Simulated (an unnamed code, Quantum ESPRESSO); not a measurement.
A Quantum ESPRESSO input for a self-consistent single point of Ba₂Hg (P1, 3 atoms in the cell) (DFT, PBEsol, plane waves, GBRV 1.5 ultrasoft (PBESOL) pseudopotentials):

```fortran
&CONTROL
  calculation = 'scf',
  prefix = 'run',
  outdir = './out',
  pseudo_dir = './',
  tprnfor = .true.,
  tstress = .true.,
/
&SYSTEM
  ibrav = 0,
  nat = 3,
  ntyp = 2,
  ecutwfc = 40,
  ecutrho = 200,
  occupations = 'smearing',
  smearing = 'fermi-dirac',
  degauss = 0.0073499,
/
&ELECTRONS
  conv_thr = 1.0d-10,
/
ATOMIC_SPECIES
Ba   137.3270  ba_pbesol_v1.uspp.F.UPF
Hg   200.5920  hg_pbesol_v1.uspp.F.UPF
ATOMIC_POSITIONS {crystal}
Ba    0.366198000    0.372355000   -0.000731000
Ba    0.627322000    0.633382000   -0.000233000
Hg    0.006480000   -0.005738000    0.000964000
K_POINTS {automatic}
4 4 6  0 0 0
CELL_PARAMETERS {angstrom}
  -2.114090000     2.114090000     7.680450000
   2.114090000    -2.114090000     7.680450000
   2.114090000     2.114090000    -7.680450000
```

**Question.** Write the same calculation as an input for the unnamed code.

**Answer.** This is the input that was run; spellings and numerical settings could be chosen otherwise.

Input for the unnamed code:
```yaml
# Ba2Hg
crystal:
  lattice:
    - [-2.114090, 2.114090, 7.680450]
    - [2.114090, -2.114090, 7.680450]
    - [2.114090, 2.114090, -7.680450]
  atoms:
    - { symbol: Ba, position: [0.366198, 0.372355, -0.000731] }
    - { symbol: Ba, position: [0.627322, 0.633382, -0.000233] }
    - { symbol: Hg, position: [0.006480, -0.005738, 0.000964] }
basis:
  ecutwfc: 420.0 eV
kpoints:
  mp_grid: { grid: [4, 4, 6] }
hamiltonian:
  xc: pbesol
  pseudopotentials: { paw: { folder: ./paw }, kind: paw }
scf:
  occupations: { method: fermi_dirac, width: 0.1 eV }
output:
  forces: true
  eigenvalues: true
  stress: true
```

Basis, cutoffs, solver keys and any potentials are the target program's own. This input uses DFT, PBEsol, plane waves, PAW files made with PBE.

The starting cell comes from a database of computed structures (which also holds hypothetical and non-ambient phases and stackings), without a prior relaxation at this level. Its atoms were displaced at random from the sites of space group no. 139.
